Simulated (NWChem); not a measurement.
Isomers of CH5GeNOSi, each optimised at PBE0/def2-SVP with NWChem, gas phase unless a solvent is named. Flexible species stand in one conformer each, which need not be the lowest.  Relative energies count from the lowest isomer at each level and are electronic, without zero-point energy, on those geometries.

A: [GeH3][C]1=N[SiH2]O1
B: O1C=[N][GeH2][SiH2]1
C: N#C[O][GeH2][SiH3]
D: [SiH2](N=C=O)[GeH3]

Q: Rank them by relative energy, PBE/def2-TZVP (kcal/mol), lowest first.

A: D (0.0), B (6.9), A (27.7), C (37.4)
